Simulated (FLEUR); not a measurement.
# MnSb: parallel and opposed starts, part 2 of 3

Aim: find out whether MnSb carries moments, and which collinear order costs least.

FLEUR MaX-R8.1; PBEsol; all-electron FLAPW, Dirac cores, scalar-relativistic bands.

So far, largest spin moment in the muffin-tin sphere (μB): step 2 (run 1 (ferro ++)) 3.48.

The database entry behind the starting cell differs from later determinations by our own check (a about 0.5 % long), so it need not match the best structure at ambient conditions.

## 3. Run 2 (antiferro +-)

Another pattern of signs weighs the neighbour shells otherwise.

inp.xml

```
<?xml version="1.0" encoding="UTF-8" standalone="no"?>
<fleurInput fleurInputVersion="0.39">
   <comment>
      MnSb
   </comment>
   <calculationSetup>
      <cutoffs Kmax="3.6" Gmax="10.8" GmaxXC="10.8" numbands="0"/>
      <scfLoop itmax="90" minDistance="0.00002" maxIterBroyd="15" imix="Anderson" alpha="0.05" precondParam="0.0" spinf="2.0" sdNocoIR="T"/>
      <coreElectrons ctail="T" frcor="F" kcrel="1" coretail_lmax="0"/>
      <xcFunctional name="PBEs" relativisticCorrections="F"/>
      <magnetism jspins="2"/>
      <soc l_soc="F" theta="0.0" phi="0.0" spav="F"/>
      <expertModes spex="0" secvar="F"/>
      <geometryOptimization l_f="F" forcealpha="1.0" forcemix="BFGS" epsdisp="0.00001" epsforce="0.00001"/>
      <ldaU l_linMix="F" mixParam="0.05" spinf="1.0"/>
   </calculationSetup>
   <cell>
      <bzIntegration valenceElectrons="60.0" mode="hist" fermiSmearingEnergy="0.00183747">
         <kPointListSelection listName="default-1"/>
         <xi:include xmlns:xi="http://www.w3.org/2001/XInclude" href="kpts.xml"> </xi:include>
      </bzIntegration>
      <xi:include xmlns:xi="http://www.w3.org/2001/XInclude" href="sym.xml"> </xi:include>
      <bulkLattice scale="1.0">
         <bravaisMatrix>
            <row-1>    7.8423634170900005     0.0000000000000000     0.0000000000000000</row-1>
            <row-2>   -3.9211817085450003     6.7916859448994336     0.0000000000000000</row-2>
            <row-3>    0.0000000000000000     0.0000000000000000    10.9226170001879996</row-3>
         </bravaisMatrix>
      </bulkLattice>
   </cell>
   <atomSpecies>
      <species name="Manganese 3.500" element="Mn" atomicNumber="25">
         <mtSphere radius="2.58" gridPoints="853" logIncrement="0.014"/>
         <atomicCutoffs lmax="10" lnonsphr="8"/>
         <electronConfig flipSpins="F">
            <coreConfig>(1s1/2) (2s1/2) (2p1/2) (2p3/2)</coreConfig>
            <valenceConfig>(3s1/2) (3p1/2) (3p3/2) (4s1/2) (3d3/2) (3d5/2)</valenceConfig>
            <stateOccupation state="(3d3/2)" spinUp="1.25" spinDown="0.75"/>
            <stateOccupation state="(3d5/2)" spinUp="3.0" spinDown="0.0"/>
         </electronConfig>
         <energyParameters s="4" p="4" d="3" f="4"/>
         <lo type="SCLO" l="0" n="3" eDeriv="0"/>
         <lo type="SCLO" l="1" n="3" eDeriv="0"/>
      </species>
      <species name="Manganese -3.500" element="Mn" atomicNumber="25">
         <mtSphere radius="2.58" gridPoints="853" logIncrement="0.014"/>
         <atomicCutoffs lmax="10" lnonsphr="8"/>
         <electronConfig flipSpins="F">
            <coreConfig>(1s1/2) (2s1/2) (2p1/2) (2p3/2)</coreConfig>
            <valenceConfig>(3s1/2) (3p1/2) (3p3/2) (4s1/2) (3d3/2) (3d5/2)</valenceConfig>
            <stateOccupation state="(3d3/2)" spinUp="0.75" spinDown="1.25"/>
            <stateOccupation state="(3d5/2)" spinUp="0.0" spinDown="3.0"/>
         </electronConfig>
         <energyParameters s="4" p="4" d="3" f="4"/>
         <lo type="SCLO" l="0" n="3" eDeriv="0"/>
         <lo type="SCLO" l="1" n="3" eDeriv="0"/>
      </species>
      <species name="Antimony (Sb)" element="Sb" atomicNumber="51">
         <mtSphere radius="2.58" gridPoints="853" logIncrement="0.015"/>
         <atomicCutoffs lmax="10" lnonsphr="8"/>
         <electronConfig flipSpins="F">
            <coreConfig>(1s1/2) (2s1/2) (2p1/2) (2p3/2) (3s1/2) (3p1/2) (3p3/2) (4s1/2) (3d3/2) (3d5/2) (4p1/2) (4p3/2)</coreConfig>
            <valenceConfig>(5s1/2) (4d3/2) (4d5/2) (5p1/2) (5p3/2)</valenceConfig>
            <stateOccupation state="(5p1/2)" spinUp="0.500000" spinDown="0.500000"/>
            <stateOccupation state="(5p3/2)" spinUp="1.000000" spinDown="1.000000"/>
         </electronConfig>
         <energyParameters s="5" p="5" d="5" f="4"/>
         <lo type="SCLO" l="2" n="4" eDeriv="0"/>
      </species>
   </atomSpecies>
   <atomGroups>
      <atomGroup species="Manganese 3.500">
         <relPos label="                   1">.0000000000 .0000000000 .0000000000</relPos>
         <force calculate="T" relaxXYZ="TTT"/>
      </atomGroup>
      <atomGroup species="Manganese -3.500">
         <relPos label="                   2">.0000000000 .0000000000 1.000/2.000</relPos>
         <force calculate="T" relaxXYZ="TTT"/>
      </atomGroup>
      <atomGroup species="Antimony (Sb)">
         <relPos label="                   3">1.000/3.000 -1.000/3.000 1.000/4.000</relPos>
         <relPos label="                   4">-1.000/3.000 1.000/3.000 -1.000/4.000</relPos>
         <force calculate="T" relaxXYZ="TTT"/>
      </atomGroup>
   </atomGroups>
   <output dos="F" band="F" slice="F">
      <bandDOS minEnergy="-.5*Htr" maxEnergy="0.5*Htr" sigma="0.015" storeEVData="T"/>
      <plotting iplot="0" polar="F">
         <plot TwoD="T" vec1="  1.0  0.0  0.0" vec2="  0.0  1.0  0.0" vec3="  0.0  0.0  1.0" zero="  0.0  0.0  0.0" file="plot"/>
      </plotting>
      <moessbauerParams electricFieldGradient="F" isomerShift="T" coreHyperfine="T" valenceHyperfine="T"/>
   </output>
</fleurInput>
```

crystal.txt

```
MnSb
&input film=F cartesian=F /
4.15000000000  0.00000000000  0.00000000000
-2.07500000000  3.59400542570  0.00000000000
0.00000000000  0.00000000000  5.78000000000
1.8897261246
1.0 1.0 1.0

4
25 0.00000000000  0.00000000000  0.00000000000 : 3.500
25 0.00000000000  0.00000000000  0.50000000000 : -3.500
51 0.33333333333  0.66666666667  0.25000000000
51 0.66666666667  0.33333333333  0.75000000000

&kpt div1=8 div2=8 div3=8 gamma=T /
```

Launch:

```sh
$ OMP_NUM_THREADS=1 inpgen -f crystal.txt > inpgen.log  # inp.xml is then edited as shown
$ OMP_NUM_THREADS=1 mpirun -n 4 fleur_MPI > fleur.log
```

The log of the run:

```text
[banner, memory and clock lines left out]
Welcome to FLEUR        (www.flapw.de)
      MaX-Release 8.1          (www.max-centre.eu)

 ========== k-point set info ==========
 Selected k-point list: default-1
 k-point list type: mesh
 0 x 0 x 0
 Number of k points: 68

 ------------Calculation Setup---------------------------
 Number of PE/node        :            4
 Number of OMP-threads    :            1
 k-points in parallel     :            4
 pe's per k-point         :            1
 No of k-point loops      :           17
 Eigenvalue solver        :       lapack
 Number of basis functions:          511
 Approximate size of matrices (H+S) per k-point:         0.004 GB
 [... lines of the core solver left out ...]
 Iteration:     1   Distance:       8.48301081 me/bohr^3
 [... lines of the core solver left out ...]
 Iteration:     2   Distance:       5.91523518 me/bohr^3
 [... lines of the core solver left out ...]
 Iteration:     3   Distance:       4.11669311 me/bohr^3
 [... lines of the core solver left out ...]
 Iteration:     4   Distance:       2.53755907 me/bohr^3
 [... lines of the core solver left out ...]
 Iteration:     5   Distance:       1.85405954 me/bohr^3
 [... lines of the core solver left out ...]
 Iteration:     6   Distance:       0.70734058 me/bohr^3
 [... lines of the core solver left out ...]
 Iteration:     7   Distance:       0.44297263 me/bohr^3
 [... lines of the core solver left out ...]
[... rest left out ...]

--- out.xml (last complete iteration) ---
<iteration numberForCurrentRun="   21" overallNumber="   21">
         [... left out ...]
         <bandgap value="-0.0000000002" units="eV"/>
         <sumValenceSingleParticleEnergies value="-40.4865192246" units="Htr"/>
         <FermiEnergy value="0.2764447938" units="Htr"/>
         <valenceDensity>
            <mtCharges spin="1">
               <mtCharge atomType="1" total="8.7796580" s="1.2241127" p="3.2321547" d="4.3105941" f="0.0105847"/>
               <mtCharge atomType="2" total="5.3511854" s="1.1731986" p="3.1804149" d="0.9834214" f="0.0112055"/>
               <mtCharge atomType="3" total="6.5050894" s="0.6641145" p="0.8167548" d="5.0123889" f="0.0093641"/>
            </mtCharges>
            <mtCharges spin="2">
               <mtCharge atomType="1" total="5.3511854" s="1.1731986" p="3.1804149" d="0.9834214" f="0.0112055"/>
               <mtCharge atomType="2" total="8.7796580" s="1.2241127" p="3.2321547" d="4.3105941" f="0.0105847"/>
               <mtCharge atomType="3" total="6.5050894" s="0.6641145" p="0.8167548" d="5.0123889" f="0.0093641"/>
            </mtCharges>
            <spinDependentCharge spin="1" total="30.0000000" interstitial="2.8589778" mtSpheres="27.1410222"/>
            <spinDependentCharge spin="2" total="30.0000000" interstitial="2.8589778" mtSpheres="27.1410222"/>
            <totalCharge value="59.9999999999"/>
         </valenceDensity>
         [... left out ...]
         <magneticMomentsInMTSpheres units="muBohr">
            <globalMagMoment atomType="1" vec="0.00000   0.00000   3.42848"/>
            <localMagMoment atomType="1" vec="0.00000   0.00000   3.42848"/>
            <globalMagMoment atomType="2" vec="0.00000   0.00000  -3.42848"/>
            <localMagMoment atomType="2" vec="0.00000   0.00000  -3.42848"/>
            <globalMagMoment atomType="3" vec="0.00000   0.00000   0.00000"/>
            <localMagMoment atomType="3" vec="0.00000   0.00000   0.00000"/>
         </magneticMomentsInMTSpheres>
         [... left out ...]
         <totalEnergy value="   -15276.7490987779" units="Htr">
            <sumOfEigenvalues value="    -9189.8799130273">
               <coreElectrons value="-9149.3933938027"/>
               <valenceElectrons value="-40.4865192246"/>
            </sumOfEigenvalues>
            <densityCoulombPotentialIntegral value="-24634.3417591054"/>
            <densityEffectivePotentialIntegral value="-25209.9826919842"/>
            <chargeDenXCDenIntegral value="-438.2218927316"/>
            <FockExchangeEnergyValence value="0.0000000000"/>
            <FockExchangeEnergyCore value="0.0000000000"/>
         [... left out ...]
            <tkbTimesEntropy value="0.0012083262"/>
            <freeEnergy value="-15276.7503071041"/>
            <extrapolationTo0K value="-15276.7497029410"/>
         </totalEnergy>
         <densityConvergence units="me/bohr^3">
            <chargeDensity spin="1" distance="0.0000063287"/>
            <chargeDensity spin="2" distance="0.0000063409"/>
            <overallChargeDensity distance="0.0000090864"/>
            <spinDensity distance="0.0000088292"/>
         </densityConvergence>
      </iteration>
```

The job ended after 84 s (4 MPI ranks of AMD EPYC 7R13 (Zen 3), shared host; peak memory 0.38 GiB).

Spin moment in the muffin-tin sphere by atom:

```
atom  spin moment in the muffin-tin sphere (μB)
 Mn1                                       3.43
 Mn2                                      -3.43
 Sb3                                       0.00
 Sb4                                       0.00
```

Numbers from this step:

```
free energy   : -415701.5532 eV
magnetization : 0 μB
final state   : antiferromagnetic
```

It lies 113 meV a seeded atom over the first start, and its largest moment is 3.43 μB against 3.48 μB.

## 4. Order 3, typed as no spin polarisation

Without spin polarisation no moment can form, so the difference from the other runs is what forming moments gains.

inp.xml, as its differences from that of step 3:

```diff
@@ -10,3 +10,3 @@
       <xcFunctional name="PBEs" relativisticCorrections="F"/>
-      <magnetism jspins="2"/>
+      <magnetism jspins="1"/>
       <soc l_soc="F" theta="0.0" phi="0.0" spav="F"/>
@@ -31,3 +31,3 @@
    <atomSpecies>
-      <species name="Manganese 3.500" element="Mn" atomicNumber="25">
+      <species name="Manganese (Mn)" element="Mn" atomicNumber="25">
          <mtSphere radius="2.58" gridPoints="853" logIncrement="0.014"/>
@@ -37,17 +37,4 @@
             <valenceConfig>(3s1/2) (3p1/2) (3p3/2) (4s1/2) (3d3/2) (3d5/2)</valenceConfig>
-            <stateOccupation state="(3d3/2)" spinUp="1.25" spinDown="0.75"/>
-            <stateOccupation state="(3d5/2)" spinUp="3.0" spinDown="0.0"/>
-         </electronConfig>
-         <energyParameters s="4" p="4" d="3" f="4"/>
-         <lo type="SCLO" l="0" n="3" eDeriv="0"/>
-         <lo type="SCLO" l="1" n="3" eDeriv="0"/>
-      </species>
-      <species name="Manganese -3.500" element="Mn" atomicNumber="25">
-         <mtSphere radius="2.58" gridPoints="853" logIncrement="0.014"/>
-         <atomicCutoffs lmax="10" lnonsphr="8"/>
-         <electronConfig flipSpins="F">
-            <coreConfig>(1s1/2) (2s1/2) (2p1/2) (2p3/2)</coreConfig>
-            <valenceConfig>(3s1/2) (3p1/2) (3p3/2) (4s1/2) (3d3/2) (3d5/2)</valenceConfig>
-            <stateOccupation state="(3d3/2)" spinUp="0.75" spinDown="1.25"/>
-            <stateOccupation state="(3d5/2)" spinUp="0.0" spinDown="3.0"/>
+            <stateOccupation state="(3d3/2)" spinUp="1.000000" spinDown="1.000000"/>
+            <stateOccupation state="(3d5/2)" spinUp="1.500000" spinDown="1.500000"/>
          </electronConfig>
@@ -71,7 +58,4 @@
    <atomGroups>
-      <atomGroup species="Manganese 3.500">
+      <atomGroup species="Manganese (Mn)">
          <relPos label="                   1">.0000000000 .0000000000 .0000000000</relPos>
-         <force calculate="T" relaxXYZ="TTT"/>
-      </atomGroup>
-      <atomGroup species="Manganese -3.500">
          <relPos label="                   2">.0000000000 .0000000000 1.000/2.000</relPos>
```

crystal.txt, as its differences from that of step 3:

```diff
@@ -9,4 +9,4 @@
 4
-25 0.00000000000  0.00000000000  0.00000000000 : 3.500
-25 0.00000000000  0.00000000000  0.50000000000 : -3.500
+25 0.00000000000  0.00000000000  0.00000000000
+25 0.00000000000  0.00000000000  0.50000000000
 51 0.33333333333  0.66666666667  0.25000000000
```

The log of the run:

```text
[banner, memory and clock lines left out]
Welcome to FLEUR        (www.flapw.de)
      MaX-Release 8.1          (www.max-centre.eu)

 ========== k-point set info ==========
 Selected k-point list: default-1
 k-point list type: mesh
 0 x 0 x 0
 Number of k points: 52

 [... set-up left out ...]
 Iteration:     1   Distance:       0.00000000 me/bohr^3

 ********************************************************************
 Run finished successfully
 Stop message:
   all done
 ********************************************************************
```

Run time: 3.5 s. Hardware: 4 MPI ranks; peak memory 0.2 GiB.

The run ended without a usable result.

## 5. Ranking

Free energies are divided by the number of seeded atoms.

Orders:

```
       start                                  final state  typed order kept  energy over the lowest (meV a seeded atom)  largest sphere moment (μB)  net moment (μB a primitive cell)  mesh matched  CPU time (s)
    ferro ++  ferromagnetic, with opposed induced moments               yes                                           0                       3.479                             6.697           yes         231.3
antiferro +-                            antiferromagnetic               yes                                       112.8                       3.428                                 0           yes           335
```

[end of part 2 of 3]

[Logs and program files are shortened in this print: banners, set-up blocks, solver, clock and traceback lines can be left out without a mark of their own.]

[Logs are printed without paths, hosts, clocks, repeated set-up lines and the standing remarks that a program may print on its own settings, such as how far it seeks lower states.]

[Hosts, paths, dates, database ids (printed as entryN), source tags and the programs' standing remarks are cut or masked in the printed files.]

[Where a cell is said to come from a database of computed structures, the database is the Materials Project.]
